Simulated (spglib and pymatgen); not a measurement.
Space group P2/c (No. 13); a = 4.677 Å, b = 5.730 Å, c = 4.936 Å, α = 90.00°, β = 90.59°, γ = 90.00°

```tsv
atom	site	symmetry	x	y	z
Zn	2f	2	0.5000	0.3236	0.2500
W	2e	2	0.0000	0.1811	0.7500
O	4g	1	0.2173	0.1064	0.4351
O	4g	1	0.2569	0.6239	0.4027
```

List the strongest reflections for neutron radiation (λ = 1.5401 Å).

Simulated powder pattern, neutron, λ = 1.5401 Å (kinematic, ideal powder, no thermal factors, coherent scattering alone; the 30 strongest lines at most, above 1 %, up to 2θ = 90°):

| 2θ (°) | d (Å) | I/Imax (%) | hkl |
|---|---|---|---|
| 24.54 | 3.623 | 27 | (110) |
| 30.46 | 2.932 | 31 | (-1 1 1) |
| 30.69 | 2.910 | 28 | (111) |
| 38.46 | 2.338 | 17 | (200) |
| 41.09 | 2.194 | 100 | (-1 2 1) |
| 41.13 | 2.192 | 32 | (-1 0 2) |
| 41.28 | 2.185 | 74 | (121) |
| 41.50 | 2.174 | 51 | (102) |
| 51.64 | 1.768 | 20 | (130) |
| 53.66 | 1.706 | 42 | (-2 0 2) |
| 53.70 | 1.705 | 35 | (-2 2 1) |
| 54.00 | 1.696 | 70 | (221) |
| 54.25 | 1.689 | 26 | (202) |
| 61.66 | 1.503 | 28 | (-1 1 3) |
| 64.91 | 1.435 | 18 | (311) |
| 64.92 | 1.435 | 19 | (132) |
| 65.04 | 1.432 | 31 | (040) |
| 65.33 | 1.427 | 95 | (023) |
| 68.08 | 1.376 | 16 | (041) |
| 71.22 | 1.322 | 33 | (-3 2 1) |
| 71.60 | 1.316 | 27 | (321) |
| 71.88 | 1.312 | 20 | (302) |
| 78.17 | 1.221 | 29 | (240) |
| 78.80 | 1.213 | 17 | (223) |
| 79.91 | 1.199 | 22 | (-1 4 2) |
| 80.14 | 1.196 | 15 | (-1 0 4) |
| 80.15 | 1.196 | 34 | (142) |
| 80.63 | 1.190 | 13 | (104) |
| 82.40 | 1.169 | 35 | (400) |
| 89.16 | 1.097 | 16 | (-2 4 2) |

Structure: Materials Project mp-18918, relaxed with DFT. By spglib and pymatgen, symprec 0.01 Å.
